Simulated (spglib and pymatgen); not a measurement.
Mn$_{2}$Ga$_{5}$: tetragonal, a = 8.8471 Å, b = 8.8471 Å, c = 2.7019 Å, α = 90.00°, β = 90.00°, γ = 90.00°.

Question: Give the spacings of the planes (223) and (3 -2 0) and the angle between them.

Answer: d(223) = 0.865 Å, d(3 -2 0) = 2.454 Å, angle between normals 86.9°; both lie in the zone [6 9 -10].

Question: Give the spacings of the planes (322) and (-1 0 2) and the angle between them.

Answer: d(322) = 1.183 Å, d(-1 0 2) = 1.335 Å, angle between normals 36.4°; both lie in the zone [2 -4 1].

Question: Compute d for (1 3 -2) and (301) and their interplanar angle.

Answer: d(1 3 -2) = 1.217 Å, d(301) = 1.992 Å, angle between normals 124.8°; both lie in the zone [3 -7 -9].

Structure: Materials Project mp-607225, relaxed with DFT. (spglib and pymatgen; tolerance 0.01 Å.)
